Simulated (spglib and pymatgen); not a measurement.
# Dy$_{5}$Ni$_{2}$Sb in I4/mcm

Space group I4/mcm (No. 140); a = b = 7.6280 Å, c = 13.1930 Å, α = β = γ = 90.00°

```json
[
 {"atom": "Dy", "site": "16l", "symmetry": "..m", "x": "0.3438", "y": "0.1562", "z": "0.1361"},
 {"atom": "Dy", "site": "4c", "symmetry": "4/m..", "x": "0.0000", "y": "0.0000", "z": "0.0000"},
 {"atom": "Ni", "site": "8h", "symmetry": "m.2m", "x": "0.1301", "y": "0.3699", "z": "0.0000"},
 {"atom": "Sb", "site": "4a", "symmetry": "422", "x": "0.0000", "y": "0.0000", "z": "0.2500"}
]
```

Question: Expand the sites to the full conventional cell.

Answer: 32 atoms, in fractional coordinates:

| atom | x | y | z |
|---|---|---|---|
| Dy | 0.1562 | 0.3438 | 0.3639 |
| Dy | 0.1562 | 0.3438 | 0.6361 |
| Dy | 0.1562 | 0.6562 | 0.1361 |
| Dy | 0.1562 | 0.6562 | 0.8639 |
| Dy | 0.3438 | 0.1562 | 0.1361 |
| Dy | 0.3438 | 0.1562 | 0.8639 |
| Dy | 0.3438 | 0.8438 | 0.3639 |
| Dy | 0.3438 | 0.8438 | 0.6361 |
| Dy | 0.6562 | 0.1562 | 0.3639 |
| Dy | 0.6562 | 0.1562 | 0.6361 |
| Dy | 0.6562 | 0.8438 | 0.1361 |
| Dy | 0.6562 | 0.8438 | 0.8639 |
| Dy | 0.8438 | 0.3438 | 0.1361 |
| Dy | 0.8438 | 0.3438 | 0.8639 |
| Dy | 0.8438 | 0.6562 | 0.3639 |
| Dy | 0.8438 | 0.6562 | 0.6361 |
| Dy | 0.0000 | 0.0000 | 0.0000 |
| Dy | 0.0000 | 0.0000 | 0.5000 |
| Dy | 0.5000 | 0.5000 | 0.0000 |
| Dy | 0.5000 | 0.5000 | 0.5000 |
| Ni | 0.1301 | 0.3699 | 0.0000 |
| Ni | 0.1301 | 0.6301 | 0.5000 |
| Ni | 0.3699 | 0.1301 | 0.5000 |
| Ni | 0.3699 | 0.8699 | 0.0000 |
| Ni | 0.6301 | 0.1301 | 0.0000 |
| Ni | 0.6301 | 0.8699 | 0.5000 |
| Ni | 0.8699 | 0.3699 | 0.5000 |
| Ni | 0.8699 | 0.6301 | 0.0000 |
| Sb | 0.0000 | 0.0000 | 0.2500 |
| Sb | 0.0000 | 0.0000 | 0.7500 |
| Sb | 0.5000 | 0.5000 | 0.2500 |
| Sb | 0.5000 | 0.5000 | 0.7500 |

Coordinates from mp-9353 of the Materials Project (computed, not measured). By spglib and pymatgen, symprec 0.01 Å.
